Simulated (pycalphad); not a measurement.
An equivalent pycalphad script:

```python
from pycalphad import Database, equilibrium, calculate, variables as v
import numpy as np
db = Database('COST507.tdb')
comps = ['TI', 'AL', 'VA']
phases = ['AL11TI5', 'AL2TI', 'AL3M_D022', 'ALM_D019', 'ALTI', 'BCC_A2', 'FCC_A1', 'HCP_A3', 'LIQUID']
eq = equilibrium(db, comps, phases, {v.X('AL'): 0.0185, v.T: np.arange(2100, 499, -40), v.P: 101325, v.N: 1}, output=['HM', 'SM'])
```

All values are pycalphad results on the COST 507 light-alloy database (1999) (1 atm), not direct measurements. The data set is of 1999 and partly superseded. Amounts are mole fractions of atoms. Kinetics are ignored, which matters at the lower temperatures.

Results at three of the temperatures:

```
T = 2100.00 K, P = 101325 Pa, N = 1 mol of atoms
G = -138148 J/mol, H = 75502 J/mol, S = 101.74 J/(mol K)  (SER reference)
chemical potentials (J/mol): Ti -136475, Al -226924
phase             fraction      x(Ti)      x(Al)
LIQUID              1.0000     0.9815     0.0185
```

```
T = 1060.00 K, P = 101325 Pa, N = 1 mol of atoms
G = -50849 J/mol, H = 20589 J/mol, S = 67.39 J/(mol K)  (SER reference)
chemical potentials (J/mol): Ti -48936, Al -152319
phase             fraction      x(Ti)      x(Al)
HCP_A3              1.0000     0.9815     0.0185
```

```
T = 700.00 K, P = 101325 Pa, N = 1 mol of atoms
G = -28828 J/mol, H = 9163 J/mol, S = 54.27 J/(mol K)  (SER reference)
chemical potentials (J/mol): Ti -26875, Al -132416
phase             fraction      x(Ti)      x(Al)
HCP_A3              1.0000     0.9815     0.0185
```

Changes of the phase set, refined by bisection:

```
T (°C)     phases above     phases below
------  ---------------  ---------------
1674.3           LIQUID  BCC_A2 + LIQUID
1673.4  BCC_A2 + LIQUID           BCC_A2
910.4            BCC_A2  BCC_A2 + HCP_A3
900.6   BCC_A2 + HCP_A3           HCP_A3
```

BCC_A2 is bcc; HCP_A3 is hcp.
